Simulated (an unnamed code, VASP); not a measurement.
## Cross-check of Sn2Ge between VASP and the unnamed code

Wanted: the spread between two codes on one cell, functional and k mesh. The cell is generated by rule, not measured, and may not be a known phase. The cell is taken from a series of runs on this material, whose earlier steps may have relaxed, scaled, displaced or heated it; both programs get it as it stands.

Main program and level: unnamed code; plane waves, with VASP 6.6.1 beside it; PBEsol.

The structure was built from a prototype and need not be the compound's stable phase.

## (1) The structure

Symmetry: Fm-3m, No. 225, cubic system. Conventional cell: a = 6.873 Å, b = 6.873 Å, c = 6.873 Å, α = 90.00°, β = 90.00°, γ = 90.00°. Nearest to Ge lie 8 Sn at 2.98 Å. Sn has 4 Ge at 2.98 Å nearest. Farther neighbours are not listed.

Structure file:

```xyz
3
Lattice="0.0000 3.4364 3.4364 3.4364 0.0000 3.4364 3.4364 3.4364 0.0000" Properties=species:S:1:pos:R:3 pbc="T T T"
Ge    0.0000    0.0000    0.0000
Sn    1.7182    1.7182    1.7182
Sn    5.1546    5.1546    5.1546
```

## (2) VASP: relaxation of cell and atoms, PBEsol

The relaxed volume is the usual yardstick between codes: in a stiff, nearly cubic crystal its relative difference is about their pressure difference at one cell divided by the bulk modulus.

Lines of VASP's logs that name or quote its potential files are left out.

Input file INCAR:

```
SYSTEM = Sn2Ge
PREC = Accurate
ENCUT = 500
EDIFF = 1E-07
NELM = 120
ISMEAR = 0
SIGMA = 0.1
LREAL = .FALSE.
ALGO = Normal
GGA = PS
NBANDS = 27
LORBIT = 11
LWAVE = .FALSE.
LCHARG = .FALSE.
ISIF = 3
IBRION = 2
NSW = 80
EDIFFG = -0.005
LASPH = .TRUE.
GGA_COMPAT = .FALSE.
NELMIN = 4
KPAR = 2
```

Input file POSCAR:

```
Sn2Ge
1.0
    0.0000000000      3.4363900000      3.4363900000
    3.4363900000      0.0000000000      3.4363900000
    3.4363900000      3.4363900000      0.0000000000
Ge Sn
1 2
Direct
    0.0000000000      0.0000000000      0.0000000000
    0.2500000000      0.2500000000      0.2500000000
    0.7500000000      0.7500000000      0.7500000000
```

Input file KPOINTS:

```
Automatic mesh
0
Gamma
10 10 10
0 0 0
```

PAW data sets: Ge_d and Sn_d (PBE family, release 64).

Run with:

```console
mpirun -np 2 vasp_std
```

Numbers of over 12 decimals in the logs are rounded to 6 here.

Output:

```text
[banner, memory and clock lines left out]
running    2 mpi-ranks, on    1 nodes
 distrk:  each k-point on    1 cores,    2 groups
 distr:  one band on    1 cores,    1 groups

 POSCAR found type information on POSCAR GeSn
 POSCAR found :  2 types and       3 ions
|                                                                             |
|               ----> ADVICE to this user running VASP <----                  |
|                                                                             |
|     You enforced a specific xc type in the INCAR file but a different       |
|     [... a line on the potential file left out ...]
|     I HOPE YOU KNOW WHAT YOU ARE DOING!                                     |
|                                                                             |

 LDA part: xc-table for (Slater+PW92), standard interpolation
 POSCAR, INCAR and KPOINTS ok, starting setup
 FFT: planning ... GRIDC
 FFT: planning ... GRID_SOFT
 FFT: planning ... GRID
 WAVECAR not read
 entering main loop
       N       E                     dE             d eps       ncg     rms          rms(c)
DAV:   1     0.351335641553E+03    0.35134E+03   -0.21607E+04  2647   0.301E+03
DAV:   2     0.412934635878E+02   -0.31004E+03   -0.30604E+03  2538   0.608E+02
DAV:   3    -0.105207554030E+02   -0.51814E+02   -0.51207E+02  2873   0.193E+02
DAV:   4    -0.130626380916E+02   -0.25419E+01   -0.25344E+01  2895   0.475E+01
DAV:   5    -0.131230317843E+02   -0.60394E-01   -0.60385E-01  2907   0.761E+00    0.258E+00
DAV:   6    -0.130080578136E+02    0.11497E+00   -0.20020E-01  3116   0.384E+00    0.139E+00
DAV:   7    -0.129871450183E+02    0.20913E-01   -0.92178E-02  3160   0.236E+00    0.353E-01
DAV:   8    -0.129853768857E+02    0.17681E-02   -0.10428E-02  2899   0.115E+00    0.817E-02
DAV:   9    -0.129852940434E+02    0.82842E-04   -0.13719E-03  3290   0.388E-01    0.471E-02
DAV:  10    -0.129853070434E+02   -0.13000E-04   -0.20936E-04  3330   0.134E-01    0.218E-02
DAV:  11    -0.129853040599E+02    0.29835E-05   -0.29808E-05  3473   0.584E-02    0.588E-03
DAV:  12    -0.129853034612E+02    0.59870E-06   -0.64725E-06  2714   0.230E-02    0.180E-03
DAV:  13    -0.129853036834E+02   -0.22221E-06   -0.30841E-07  2343   0.579E-03    0.137E-03
DAV:  14    -0.129853037482E+02   -0.64791E-07   -0.57393E-08  1317   0.341E-03
   1 F= -.12985304E+02 E0= -.12982904E+02  d E =-.129853E+02
[...]
2 F= -.12985534E+02 E0= -.12983022E+02  d E =-.230089E-03
[...]
3 F= -.12985553E+02 E0= -.12983068E+02  d E =-.249169E-03
 curvature:  -0.38 expect dE=-0.452E-05 dE for cont linesearch -0.452E-05
 ZBRENT: interpolating
 opt :   0.8366  next Energy=   -12.985556 (dE=-0.252E-03)
 bond charge predicted
       N       E                     dE             d eps       ncg     rms          rms(c)
DAV:   1    -0.129856196437E+02   -0.66667E-04   -0.13479E-03  3174   0.544E-01    0.458E-02
DAV:   2    -0.129855647282E+02    0.54916E-04   -0.91885E-05  3063   0.141E-01    0.212E-02
DAV:   3    -0.129855515353E+02    0.13193E-04   -0.36410E-05  3422   0.825E-02    0.397E-03
DAV:   4    -0.129855516086E+02   -0.73339E-07   -0.17304E-06  3027   0.170E-02    0.130E-03
DAV:   5    -0.129855517453E+02   -0.13673E-06   -0.63470E-08  1382   0.314E-03    0.513E-04
DAV:   6    -0.129855517711E+02   -0.25712E-07   -0.20467E-08  1275   0.160E-03
   4 F= -.12985552E+02 E0= -.12983059E+02  d E =-.248023E-03
 curvature:  -0.25 expect dE=-0.110E-05 dE for cont linesearch -0.110E-05
 trial: gam= 0.00000 g(F)=  0.182E-47 g(S)=  0.432E-05 ort =-0.531E-04 (trialstep = 0.967E+00)
 search vector abs. value=  0.432E-05
 reached required accuracy - stopping structural energy minimisation
```

Hardware: 2 MPI ranks of AMD EPYC 7R43 (Zen 3), shared host.

Parts of OUTCAR (step 2):

```text
ion  position               nearest neighbor table
   1  0.000  0.000  0.000-   2 2.98   3 2.98   3 2.98   3 2.98   3 2.98   2 2.98   2 2.98   2 2.98

  LATTYP: Found a face centered cubic cell.
 ALAT       =     6.8727800000

 Subroutine GETGRP returns: Found 48 space group operations
 (whereof 48 operations were pure point group operations)

The static configuration has the point symmetry O_h .

 Found     47 irreducible k-points:

   k-points           NKPTS =     47   k-points in BZ     NKDIM =     47   number of bands    NBANDS=     27

   dimension x,y,z NGX =    36 NGY =   36 NGZ =   36
   dimension x,y,z NGXF=    72 NGYF=   72 NGZF=   72

   ENCUT  =  500.0 eV  36.75 Ry    6.06 a.u.   8.86  8.86  8.86*2*pi/ulx,y,z

   NELECT =      42.0000    total number of electrons

 k-points in reciprocal lattice and weights: Automatic mesh
   0.00000000  0.00000000  0.00000000       0.001
   0.10000000  0.00000000  0.00000000       0.008
   0.20000000  0.00000000  0.00000000       0.008
   0.30000000  0.00000000  0.00000000       0.008
   0.40000000  0.00000000  0.00000000       0.008
   0.50000000  0.00000000  0.00000000       0.004
   0.10000000  0.10000000  0.00000000       0.006
   0.20000000  0.10000000  0.00000000       0.024
   0.30000000  0.10000000  0.00000000       0.024
[...]
-0.30000000  0.40000000  0.20000000       0.024
  -0.30000000  0.50000000  0.20000000       0.012

 average (electrostatic) potential at core
       1 -72.3635       2-100.3003       3-100.3003

 E-fermi :   6.4216

 k-point     1 :       0.0000    0.0000    0.0000
  band No.  band energies     occupation
    ...
     20       5.5097      2.00000
     21       5.5097      2.00000
     22       5.5703      2.00000
     23       5.5703      2.00000
     24       5.5703      2.00000
     25      10.1837      0.00000
     26      10.1837      0.00000
     27      10.1837      0.00000

 k-point     2 :       0.1000    0.0000    0.0000
  band No.  band energies     occupation
    ...
     19       5.0500      2.00000
     20       5.0500      2.00000
     21       5.1382      2.00000
     22       6.0582      2.00000
     23       6.0582      2.00000
     24       6.9295      0.00000
     25       9.8998      0.00000
     26       9.8998      0.00000
     27      10.0098      0.00000

 k-point     3 :       0.2000    0.0000    0.0000
  band No.  band energies     occupation
    ...
     19       4.6608      2.00000
     20       4.6608      2.00000
     21       5.6410      2.00000
     22       6.4368      0.82994
     23       6.4368      0.82994
     24       8.2969      0.00000
     25       9.6891      0.00000
     26       9.6891      0.00000
     27      10.1113      0.00000

  Total        0.0094683      0.0094683      0.0094683     -0.0000000      0.0000000      0.0000000
  in kB        0.1877944      0.1877944      0.1877944     -0.0000000      0.0000000      0.0000000
  external PRESSURE =       0.1877944 kB  Pullay stress =       0.0000000 kB

  energy-cutoff  :      500.00
  volume of cell :       80.78
      direct lattice vectors                 reciprocal lattice vectors
    -0.000000000  3.431014857  3.431014857    -0.145729477  0.145729477  0.145729477
     3.431014857  0.000000000  3.431014857     0.145729477 -0.145729477  0.145729477
     3.431014857  3.431014857  0.000000000     0.145729477  0.145729477 -0.145729477

 POSITION                                       TOTAL-FORCE (eV/Angst)
 -----------------------------------------------------------------------------------
      3.43101      0.00000      3.43101         0.000000     -0.000000     -0.000000
      1.71551      1.71551      1.71551         0.000000     -0.000000      0.000000
      5.14652      5.14652      5.14652        -0.000000      0.000000     -0.000000
 -----------------------------------------------------------------------------------
    total drift:                                0.000000      0.000000      0.000000

  FREE ENERGIE OF THE ION-ELECTRON SYSTEM (eV)
  ---------------------------------------------------
  free  energy   TOTEN  =       -12.9855517711 eV

  energy  without entropy=      -12.9805661927  energy(sigma->0) =      -12.98305898

 reached required accuracy - stopping structural energy minimisation

 total charge
# of ion       s       p       d       tot
------------------------------------------
    1        1.262   0.978  10.014  12.254
    2        1.291   0.900   9.978  12.168
    3        1.291   0.900   9.978  12.168
--------------------------------------------------
tot          3.844   2.777  29.969  36.589

[... 3 further parts left out ...]
```

CONTCAR:

```
Sn2Ge
   1.00000000000000
    -0.0000000000000000    3.4310148566909673    3.4310148566909673
     3.4310148566909677    0.0000000000000000    3.4310148566909673
     3.4310148566909677    3.4310148566909673    0.0000000000000000
  Ge              Sn
     1     2
Direct
     0.0000000000000000    1.0000000000000000    0.0000000000000000
     0.2500000000000000    0.2500000000000000    0.2500000000000000
     0.7500000000000000    0.7500000000000000    0.7500000000000000
```

## (3) the unnamed code: relaxation of cell and atoms, PBEsol

The unnamed code runs on its default PAW (the set named soft_2) files.

The same cell, functional, mesh and smearing now go to the unnamed code, which takes its cutoff from its data sets.

Input file input.yaml:

```yaml
crystal:
  lattice:
    - [0.0, 3.43639, 3.43639]
    - [3.43639, 0.0, 3.43639]
    - [3.43639, 3.43639, 0.0]
  atoms:
    - { symbol: Ge, position: [0.0, 0.0, 0.0] }
    - { symbol: Sn, position: [0.25, 0.25, 0.25] }
    - { symbol: Sn, position: [0.75, 0.75, 0.75] }
kpoints:
  mp_grid: { grid: [10, 10, 10] }
hamiltonian:
  xc: pbesol
scf:
  occupations: { method: gaussian, width: 0.1 }
output:
  forces: true
  stress: true
  eigenvalues: true
relax:
  adjacent_minimum: "off"
  f_tol: 0.005
  max_steps: 80
  cell: { stress_tol: 0.05 }
```

Run with:

```console
dft run input.yaml --threads 4 --pin off --max-ram 7168MiB --backend cpu --events-out ev --progress --plain --runs-dir out
```

Output:

```text
Engine: dft, aarch64-unknown-linux-gnu
Pseudopotentials: kind: paw
Pseudopotential: Ge, paw, valence charge 14, recommended cutoff 420 eV (normal), Ge.paw
Pseudopotential: Sn, paw, valence charge 14, recommended cutoff 420 eV (normal), Sn.paw
Functional definition: PBEsol
  exchange = pbesol_x
  correlation = pbesol_c
Crystal: 3 atoms, lattice volume = 81.159 Å³
Basis set: ecut = 420 eV, 1591 PW (Γ), exchange–correlation on 72×72×72 points (8 copies of the dense FFT grid, shifted against one another)
Bands: 26, of which v1, the nominal top of the filled ones, is band 21 counted from 1 (20 counted from 0)
Symmetry: 48 space group operations
Space group: Fm-3m (ITA 225), of the structure as read, at distance tolerance 4.3e-5 Å
k-points: 47 of 1000
Non-local potential: Ge, projectors of the file, l = 0: 2, l = 1: 2, l = 2: 3, l = 3: 1
Non-local potential: Sn, projectors of the file, l = 0: 2, l = 1: 2, l = 2: 2, l = 3: 2
PAW form: soft (Blöchl's): semilocal exchange-correlation on the pseudo side does not see the compensation charge
PAW frozen core: Ge, regenerated for the run's functional, and the local potential with it (the file was generated under x = pbe(κ = 0.804, μ = 0.219515), c = pbe(β = 0.066725))
PAW frozen core: Sn, regenerated for the run's functional, and the local potential with it (the file was generated under x = pbe(κ = 0.804, μ = 0.219515), c = pbe(β = 0.066725))
PAW one-centre angular grid: Ge, 590 points (default); XC on 64 Gauss nodes
PAW one-centre angular grid: Sn, 590 points (default); XC on 64 Gauss nodes
Initial density: superposition of atomic densities (neutral atoms: chi_scale 0, normalization atom), corrected by the library's trained network
Initial wavefunctions: pseudopotential atomic-orbital guess
Functional: x = pbesol(κ = 0.804, μ = 0.123457), c = pbesol(β = 0.046)
SCF iter   1: F=—  HF=-16152.594907 eV  |F-HF|=—  |Δ(HF+E_count)|=         —  Δρ=2.33e-3  dr2=2.25e-3  ethr=1.77e-3  ⟨swp⟩=6.0  Hψ=5332  notcnv=0
preconditioner: auto → Kerker (q_TF=auto, 2.445 Å⁻¹)  [metal: Δε(μ)=0.055 eV  Ē_g=20.238 eV  σ=0.100 eV  W_gap=0.29  n_scr=14 (ndim 8)  ℏωp=26.7 eV  f_vac=0.029  D(μ)=0.94/eV (n_scr^D=0)]
SCF iter   2: F=—  HF=-16152.591966 eV  |F-HF|=—  |Δ(HF+E_count)|=   2.94e-3  Δρ=1.50e-3  dr2=9.51e-4  ethr=5.36e-6  ⟨swp⟩=2.6  Hψ=2325  notcnv=0
SCF iter   3: F=—  HF=-16152.591907 eV  |F-HF|=—  |Δ(HF+E_count)|=   5.89e-5  Δρ=7.52e-4  dr2=2.46e-4  ethr=2.26e-6  ⟨swp⟩=2.0  Hψ=2185  notcnv=0
SCF iter   4: F=—  HF=-16152.591704 eV  |F-HF|=—  |Δ(HF+E_count)|=   2.04e-4  Δρ=2.90e-4  dr2=3.86e-5  ethr=5.85e-7  ⟨swp⟩=2.0  Hψ=2027  notcnv=0
SCF iter   5: F=—  HF=-16152.591678 eV  |F-HF|=—  |Δ(HF+E_count)|=   2.59e-5  Δρ=6.87e-5  dr2=2.32e-6  ethr=9.19e-8  ⟨swp⟩=2.0  Hψ=1944  notcnv=0
SCF iter   6: F=—  HF=-16152.591676 eV  |F-HF|=—  |Δ(HF+E_count)|=   2.02e-6  Δρ=4.12e-5  dr2=8.82e-7  ethr=5.53e-9  ⟨swp⟩=2.0  Hψ=2174  notcnv=0
SCF iter   7: F=-16152.591675 eV  HF=-16152.591675 eV  |F-HF|=3.57e-8  |Δ(HF+E_count)|=   4.74e-7  Δρ=8.05e-6  dr2=4.80e-8  ethr=2.38e-10  ⟨swp⟩=5.9  Hψ=5554  notcnv=0
SCF 1 converged in 7 iterations: F = -16152.591675 eV  dr2 = 4.80e-8
  greatest PAW one-centre occupation: 0.998 electrons in one spin orbital (limit 2), on the Ge atom at site 0 (counted from 0), in its partial waves of l = 2
relax step   1: F+E_penalty+E_count = -16152.59167523 eV  Δ(F+E_penalty+E_count) = +0.000e0 eV  max|allowed force component| = 3.084e-17 eV/Å  Δτ_max = 0.0000 Å  P = -0.175 GPa  Ω = 81.159 Å³  (7 SCF iters, dr2 threshold 1.00e-7 eV, accepted)
[...]
relax step   2: F+E_penalty+E_count = -16152.59188566 eV  Δ(F+E_penalty+E_count) = -2.104e-4 eV  max|allowed force component| = 1.789e-16 eV/Å  Δτ_max = 0.0000 Å  P = +0.057 GPa  Ω = 80.785 Å³  energy of the carried Pulay correction = +7.161e-5 eV  (5 SCF iters, dr2 threshold 7.68e-8 eV, accepted)
[...]
relax step   3: F+E_penalty+E_count = -16152.59188433 eV  Δ(F+E_penalty+E_count) = +1.328e-6 eV  max|allowed force component| = 1.850e-16 eV/Å  Δτ_max = 0.0000 Å  P = -0.000 GPa  Ω = 80.877 Å³  energy of the carried Pulay correction = +5.403e-5 eV  (5 SCF iters, dr2 threshold 8.17e-9 eV, accepted)
[...]
relax step   4: F+E_penalty+E_count = -16152.59182918 eV  Δ(F+E_penalty+E_count) = +5.515e-5 eV  max|allowed force component| = 1.696e-16 eV/Å  Δτ_max = 0.0000 Å  P = -0.000 GPa  Ω = 80.877 Å³  stress off target by 1.76e-4 GPa  SCF on the basis re-selected at this cell (its energy is not comparable with the rows above)  (6 SCF iters)
basis re-selected at this cell: Δ(F+E_penalty+E_count) = +5.515e-5 eV, ΔP = +0.000 GPa vs the last step (what re-selecting the basis moved, of the pressure what is left beyond the Pulay correction that the steps carried, after the strain that the cell walked since its last selection, with what the two solves' SCF thresholds leave and, on support functions, any second-order correction that the steps lacked; it is no m [...]
SCF converged after 6 iterations
Free energy (F): -16152.591829 eV
Harris-Foulkes:  -16152.591829 eV  (|F-HF|=3.64e-12)
Internal energy: -16152.586887 eV  (E = F + TS)
E sigma→0 (E₀):  -16152.589358 eV
Entropy (-TS):   -0.004942 eV (-1.647 meV/atom)
Fermi energy:    9.276581 eV
--- Per-component energies (eV) ---
  E_band       = -337.737472
  E_kinetic    = 483.632557
  E_local      = -4335.830871  (includes V_loc(G=0)·N_el)
  E_nonlocal   = 355.121939
  E_hartree    = 2214.574004
  E_xc         = -834.384576
  E_vxc        = -259.251898  (∫ρ·V_xc dr)
  E_paw        = -10102.301187  (= ΣΔE_a)
  E_vpaw       = -1010.557487  (= ΣTr[D̂ρ^β])
  E_aug_tail   = 0.000224  (compensation charges beyond the density's cutoff)
  E_ewald      = -3934.886593
  E_core_change = 1.487616  (= ΣΔE_core)
  E_smearing   = -0.004942  (= −TS)
  E_closure    = -0.000000  (closes the sum)
  Σ components = -16152.591829   (vs F -16152.591829, Δ=0.00e0)
--- Forces (eV/Å), atoms counted from 1 ---
  atom   1  Ge     0.00000000    -0.00000000    -0.00000000
  atom   2  Sn     0.00000000    -0.00000000    -0.00000000
  atom   3  Sn    -0.00000000     0.00000000     0.00000000
  max |Σ_I F_I| component: 5.55e-17 eV/Å
--- Stress (GPa, compression-positive) ---
       -0.000176      -0.000000      -0.000000
       -0.000000      -0.000176      -0.000000
       -0.000000       0.000000      -0.000176
  P = ⅓ Tr σ = -0.0002 GPa (-0.002 kbar)
--- Band table (eV; the first three rows and the last of 47) ---
  k-point 0: bands = [... 17 lower, 5.9154, 8.3664, 8.3664, 8.3664, 8.4270, 8.4270, 8.4270, 13.0365, ... 1 higher]
  k-point 1: bands = [... 17 lower, 5.5782, 7.9073, 7.9073, 7.9935, 8.9142, 8.9142, 9.7839, 12.7521, ... 1 higher]
  k-point 2: bands = [... 17 lower, 5.1683, 7.5185, 7.5185, 8.4939, 9.2923, 9.2923, 11.1502, 12.5410, ... 1 higher]
  k-point 46: bands = [... 17 lower, 2.1101, 4.9347, 7.8236, 9.4861, 9.6875, 11.7946, 14.0326, 14.6058, ... 1 higher]
--- Relaxed structure (3 steps of the walk, 3 accepted, 1 SCFs on fresh bases) ---
  F+E_penalty+E_count = -16152.59182918 eV   max|allowed force component| = 1.696e-16 eV/Å   (the final SCF, on the basis selected at the relaxed cell)
  cell:  # Å, volume = 80.8770 Å³
    - [0, 3.432404, 3.432404]
    - [3.432404, 0, 3.432404]
    - [3.432404, 3.432404, 0]
  atoms:
    - { symbol: Ge, position: [0, 0, 0] }
    - { symbol: Sn, position: [0.25, 0.25, 0.25] }
    - { symbol: Sn, position: [0.750000, 0.750000, 0.750000] }
```

Wall time 5.8 s (4 threads of Arm Neoverse V2, shared host); peak memory 0.45 GiB.

## (4) Comparison

Known differences besides the potentials themselves: the cutoff is 420 eV in the unnamed code and 500 eV in VASP; the unnamed code makes its cores anew for this functional, VASP keeps those of its PBE data sets; the unnamed code adds a Pulay correction to the stress that steers its cell, VASP none. Total energies have different zeros and are not compared.

The two programs side by side:

| quantity | unnamed code | VASP | difference |
| --- | --- | --- | --- |
| volume (Å³) | 80.88 | 80.78 | +0.12 % |
| edge a after relaxation, in the typed setting (Å) | 4.854 | 4.852 | +0.04 % |

## (5) What came out

| Property | Result |
| --- | --- |
| difference in volume (relaxation of cell and atoms, PBEsol) | 0.12 % |

The difference in volume is 0.12 % (relaxation of cell and atoms, PBEsol), within the 1.2 % picked in this series as the mark of a large difference, as far as the stopping tolerances let one tell. Such differences can come from data sets, numerical settings and the points named under the comparisons, not from the functional's error against experiment.

[Lines on the potential files, build, host, timing and source positions are cut from VASP's logs without a mark.]

[Logs are printed without paths, hosts, clocks, repeated set-up lines and the standing remarks that a program may print on its own settings, such as how far it seeks lower states.]

[Hosts, paths, dates, database ids (printed as entryN), source tags and the programs' standing remarks are cut or masked in the printed files.]

[VASP runs that did not converge can be left out without a line of their own.]
